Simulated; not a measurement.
A geometry optimisation was started from the structure below. [Si(Me)Cl3]+ (intended: bonds 3 Cl–Si, 3 C–H, 1 C–Si), torsions set: H6-C1-Si2-Cl3 = 90 deg.

```xyz
8

C     -1.0417    -0.2030     0.0362
Si     0.8219     0.1602    -0.0286
Cl     1.5243    -0.1561    -1.8989
Cl     1.1705     2.0850     0.4862
Cl     1.8084    -1.0513     1.2562
H     -1.2316    -1.2430     0.2865
H     -1.5367     0.4111     0.7833
H     -1.5152    -0.0029    -0.9209
```
Charge +1, spin multiplicity 2.

Method: B3LYP (VWN5)/def2-TZVP, unrestricted.

After 11 energy evaluations the energy has fallen by 11.2 kcal/mol and the intended bonds are there. The end point (C3v): minimum. The set torsions now read 60°.

Final geometry:
```xyz
8

C     -1.1423    -0.2226     0.0397
Si     0.9953     0.1940    -0.0346
Cl     1.4422    -0.4095    -1.8835
Cl     1.0160     2.1640     0.2835
Cl     1.6639    -0.9511     1.4568
H     -1.1292    -1.2953    -0.1343
H     -1.3624     0.1129     1.0497
H     -1.4835     0.4078    -0.7772
```

At the end point <S²> = 0.75. Bonds are judged by distance (1.2 times the sum of covalent radii, 1.32 for bridging hydrogen, 1.5 where pieces are held stiffly; atoms across a flat four-ring of two O, N, S or halogen bridges, and doubly bridged s-block atoms, are not joined).
